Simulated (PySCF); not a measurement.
Gas-phase reaction: InCl2 → InCl + Cl

Method: PySCF energies plus ideal-gas RRHO corrections (1 bar). † marks an energy on the PBE0/def2-TZVP geometry and frequencies; other levels use their own. MP2 and CCSD(T) freeze the core. Open shells (unrestricted): InCl2 (multiplicity 2), Cl (multiplicity 2); the rest are closed-shell singlets. Spin-orbit splitting is ignored; it lowers the true energy and changes the entropy of Cl. In: scalar-relativistic def2 core potential, no spin-orbit coupling. InCl2: computed as isolated molecules; such fragments, hydroxides, amides, oligomers or adducts are transient or little studied in the gas. MP2 isn't extrapolated to the basis-set limit. CCSD(T) isn't extrapolated to the basis-set limit.

```
level                ΔH°(298 K), kJ
-------------------  --------------
CCSD(T)/def2-TZVPP†             170
M06-2X/def2-TZVP†               202
MP2/def2-SVP†            (withheld)
PBE/def2-TZVP†           (withheld)
PBE0/def2-QZVP†          (withheld)
PBE0/def2-TZVP                  188
LDA/def2-TZVP†                  233
ωB97X-V/def2-TZVP†       (withheld)
```

Task: What belongs in the gaps?

Result: 
- MP2/def2-SVP†, ΔH°(298 K), kJ: 185
- PBE/def2-TZVP†, ΔH°(298 K), kJ: 189
- PBE0/def2-QZVP†, ΔH°(298 K), kJ: 188
- ωB97X-V/def2-TZVP†, ΔH°(298 K), kJ: 188
